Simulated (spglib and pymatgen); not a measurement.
TaBr₅: one structure

```cif
data_Br60Ta12
_chemical_formula_sum 'Ta12 Br60'
_space_group_name_H-M_alt 'C2/m'
_space_group_IT_number 12
_space_group_name_Hall '-C 2y'
_cell_length_a 19.96893
_cell_length_b 19.06345
_cell_length_c 6.35840
_cell_angle_alpha 90.000
_cell_angle_beta 90.745
_cell_angle_gamma 90.000
loop_
_atom_site_label
_atom_site_type_symbol
_atom_site_symmetry_multiplicity
_atom_site_Wyckoff_symbol
_atom_site_fract_x
_atom_site_fract_y
_atom_site_fract_z
_atom_site_occupancy
Ta1 Ta 4 h 0.50000 0.10960 0.50000 1
Ta2 Ta 8 j 0.33310 0.39040 0.02080 1
Br1 Br 4 i 0.11570 0.00000 0.19760 1
Br2 Br 8 j 0.11190 0.18990 0.21610 1
Br3 Br 8 j 0.06670 0.09830 0.74810 1
Br4 Br 8 j 0.27800 0.31000 0.25690 1
Br5 Br 4 i 0.21770 0.00000 0.75940 1
Br6 Br 8 j 0.09990 0.40180 0.27600 1
Br7 Br 8 j 0.26680 0.09790 0.21110 1
Br8 Br 8 j 0.44490 0.19020 0.26000 1
Br9 Br 4 i 0.44910 0.00000 0.27680 1
```

### Question
Which lines does a powder of this crystal give with Co Kα radiation (λ = 1.79026 Å)?

### Answer
Simulated powder pattern, Co Kα, λ = 1.79026 Å (kinematic, ideal powder, no thermal factors, no anomalous dispersion; the 30 strongest lines at most, above 1 %, up to 2θ = 90°):

| 2θ (°) | d (Å) | I/Imax (%) | hkl |
|---|---|---|---|
| 10.78 | 9.532 | 11 | (020) |
| 16.19 | 6.358 | 9.2 | (001) |
| 16.38 | 6.284 | 100 | (310) |
| 17.78 | 5.793 | 27 | (-1 1 1) |
| 17.90 | 5.754 | 41 | (111) |
| 19.10 | 5.395 | 28 | (-2 0 1) |
| 19.33 | 5.331 | 17 | (201) |
| 21.65 | 4.766 | 35 | (040) |
| 22.46 | 4.596 | 16 | (330) |
| 26.53 | 3.902 | 9.5 | (401) |
| 29.03 | 3.572 | 15 | (-2 4 1) |
| 29.18 | 3.553 | 9.9 | (241) |
| 32.71 | 3.179 | 15 | (002) |
| 35.15 | 2.964 | 18 | (-6 0 1) |
| 35.42 | 2.943 | 84 | (-3 5 1) |
| 35.54 | 2.933 | 34 | (601) |
| 35.61 | 2.927 | 48 | (351) |
| 45.52 | 2.314 | 19 | (-6 0 2) |
| 45.81 | 2.300 | 33 | (-3 5 2) |
| 46.13 | 2.285 | 25 | (352) |
| 46.15 | 2.284 | 23 | (602) |
| 50.94 | 2.081 | 11 | (-6 4 2) |
| 51.52 | 2.060 | 9.3 | (642) |
| 55.65 | 1.918 | 43 | (950) |
| 56.01 | 1.906 | 20 | (0 10 0) |
| 59.71 | 1.798 | 15 | (-6 0 3)+(443) |
| 60.41 | 1.779 | 17 | (353) |
| 68.12 | 1.598 | 8.5 | (6 10 1) |
| 68.55 | 1.589 | 9.6 | (004) |
| 75.41 | 1.464 | 9.0 | (6 10 2) |

Coordinates from mp-1203015 of the Materials Project (computed, not measured). By spglib and pymatgen, symprec 0.01 Å.
